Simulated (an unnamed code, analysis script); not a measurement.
Records of electronic-structure calculations.

```xyz
4
Lattice="4.615 0.000 0.000 0.000 2.955 0.000 0.000 0.000 4.948" Properties=species:S:1:pos:R:3 pbc="T T T" subject="TiAu: how near to magnetism" method="PBE, PAW set soft_2; collinear runs at fixed total moment and in a field on the spins (and 5 further levels or steps)" program="unnamed code and analysis script 1" settings_of_one_run="cutoff 420 eV, 9×13×8 k-mesh, Fermi-Dirac occupations, smearing width 0.05 eV" notes="Among the fixed moments, E(M) falls 99.0 meV below the state without spin and is lowest near 2 μB on this grid." state_of_the_free_run="ferromagnetic" net_moment_of_the_free_run="1.88 μB" energy_of_the_free_run_from_the_state_without_spin="-101 meV a cell" lowest_of_the_fixed_moments_tried="M = 2 μB, -99.0 meV" dm_db_between_0_and_300_t="0.249 μB a cell per 1000 T"
Ti    1.154    0.000    4.058
Ti    3.461    0.000    0.890
Au    1.154    1.478    1.604
Au    3.461    1.478    3.344
```

Measured cost of this study's runs, whether or not they are used above (unnamed code, TiAu, 4 atoms, cutoff 420 eV), on shared hosts:

| run | level | k-mesh | hardware | runs | wall time |
| --- | --- | --- | --- | --- | --- |
| SCF (altered settings) | PBE, spin-polarised | 9×13×8 | 2 threads of Arm Neoverse V2 | 1 | 43 s |
| SCF | PBE+U, spin-polarised | 9×13×8 | 2 threads of Arm Neoverse V2 | 1 | 36 s |
| SCF | PBE, spin-polarised | 8×12×8 | 1 thread of Arm Neoverse V2 | 1 | 67 s |
| SCF, from a saved state | PBE, spin-polarised | 9×13×8 | 2 threads of Arm Neoverse V2 | 1 | 16 s |
| SCF | PBE | 9×13×8 | 1 thread of Arm Neoverse V2 | 2 | 13 s each |
| SCF | PBE, spin-polarised | 9×13×8 | 1 thread of Arm Neoverse V2 | 13 | 49 to 66 s each |

Each time is that of one step. Some steps read the files of earlier runs, which need not all be listed here.

[Logs and program files are shortened in this print: banners, set-up blocks, solver, clock and traceback lines can be left out without a mark of their own.]

[Logs are printed without paths, hosts, clocks, repeated set-up lines and the standing remarks that a program may print on its own settings, such as how far it seeks lower states.]

[Hosts, paths, dates, database ids (printed as entryN), source tags and the programs' standing remarks are cut or masked in the printed files.]
